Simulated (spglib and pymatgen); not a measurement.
Space group C2/m (No. 12); a = 10.273 Å, b = 4.137 Å, c = 10.046 Å, α = γ = 90.00°, β = 117.35°

| atom | site | symmetry | x | y | z |
|---|---|---|---|---|---|
| Er | 4i | m | 0.1893 | 0.0000 | 0.1167 |
| Er | 4i | m | 0.0075 | 0.0000 | 0.3338 |
| Co | 4i | m | 0.2737 | 0.0000 | 0.6582 |
| Ge | 4i | m | 0.4856 | 0.0000 | 0.1215 |
| Ge | 4i | m | 0.3420 | 0.0000 | 0.4391 |

Decompose the zone-centre vibrations into irreducible representations and say which are IR or Raman active.

Point group 2/m, 10 atoms in the primitive cell, 30 modes. Γ = 10Ag + 5Bg + 5Au + 10Bu. Acoustic: Au + 2Bu. IR active: 4Au + 8Bu. Raman active: 10Ag + 5Bg. Silent: none. (Labels as in phonopy's character tables, standard setting.)

Structure: Materials Project mp-1095140, relaxed with DFT. Worked out with spglib and pymatgen to 0.01 Å.
